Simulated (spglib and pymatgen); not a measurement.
# ScZnCu structure problem

```cif
data_Cu8Sc8Zn8
_chemical_formula_sum 'Sc8 Zn8 Cu8'
_space_group_name_H-M_alt 'Amm2'
_space_group_IT_number 38
_space_group_name_Hall 'A 2 -2'
_cell_length_a 8.31362
_cell_length_b 5.14819
_cell_length_c 8.83018
_cell_angle_alpha 90.000
_cell_angle_beta 90.000
_cell_angle_gamma 90.000
loop_
_atom_site_label
_atom_site_type_symbol
_atom_site_symmetry_multiplicity
_atom_site_Wyckoff_symbol
_atom_site_fract_x
_atom_site_fract_y
_atom_site_fract_z
_atom_site_occupancy
Sc1 Sc 4 c 0.31382 0.00000 0.33250 1
Sc2 Sc 4 c 0.20001 0.00000 0.66484 1
Zn1 Zn 2 b 0.50000 0.50000 0.33474 1
Zn2 Zn 4 d 0.00000 0.24664 0.41549 1
Zn3 Zn 2 a 0.00000 0.00000 0.16870 1
Cu1 Cu 4 c 0.25038 0.00000 0.00005 1
Cu2 Cu 4 e 0.50000 0.25178 0.08526 1
```

### Question
Which lines does a powder of this crystal give with Fe Kα radiation (λ = 1.93735 Å)?

### Answer
Simulated powder pattern, Fe Kα, λ = 1.93735 Å (kinematic, ideal powder, no thermal factors, no anomalous dispersion; the 30 strongest lines at most, above 1 %, up to 2θ = 90°):

| 2θ (°) | I/Imax (%) | hkl |
|---|---|---|
| 25.16 | 26 | (011) |
| 25.35 | 13 | (002) |
| 26.95 | 19 | (200) |
| 28.60 | 15 | (111) |
| 28.77 | 6.9 | (102) |
| 44.21 | 7.8 | (020) |
| 44.55 | 15 | (013) |
| 48.64 | 50 | (311) |
| 48.75 | 24 | (302) |
| 51.65 | 7.7 | (022) |
| 52.05 | 4.5 | (004) |
| 52.54 | 50 | (220) |
| 52.85 | 100 | (213) |
| 53.61 | 100 | (122) |
| 54.00 | 47 | (104) |
| 55.56 | 43 | (400) |
| 59.21 | 33 | (222) |
| 59.58 | 17 | (204) |
| 61.92 | 14 | (411) |
| 62.01 | 6.6 | (402) |
| 67.91 | 16 | (322) |
| 68.25 | 7.4 | (304) |
| 70.20 | 2.3 | (031) |
| 81.60 | 2.2 | (033) |
| 84.59 | 9.3 | (331) |
| 84.99 | 8.7 | (324) |
| 85.23 | 9.5 | (315) |
| 87.85 | 24 | (233) |
| 88.57 | 11 | (206) |
| 88.71 | 4.9 | (600) |

Coordinates from mp-1219292 of the Materials Project (computed, not measured). (spglib and pymatgen; tolerance 0.01 Å.)
